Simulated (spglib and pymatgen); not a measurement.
Pr(CoB)4: tetragonal, a = 7.0506 Å, b = 7.0506 Å, c = 3.7682 Å, α = 90.00°, β = 90.00°, γ = 90.00°.

Give the spacings of the planes (3 -1 1) and (322) and the angle between them.

d(3 -1 1) = 1.919 Å, d(322) = 1.357 Å, angle between normals 42.8°; both lie in the zone [-4 -3 9].

Compute d for (-2 3 2) and (3 -1 -1) and their interplanar angle.

d(-2 3 2) = 1.357 Å, d(3 -1 -1) = 1.919 Å, angle between normals 146.9°; both lie in the zone [-1 4 -7].

Compute d for (2 -2 1) and (-2 3 -1) and their interplanar angle.

d(2 -2 1) = 2.079 Å, d(-2 3 -1) = 1.736 Å, angle between normals 168.5°; both lie in the zone [-1 0 2].

Structure: Materials Project mp-975663, relaxed with DFT. Analysis: spglib and pymatgen, 0.01 Å.
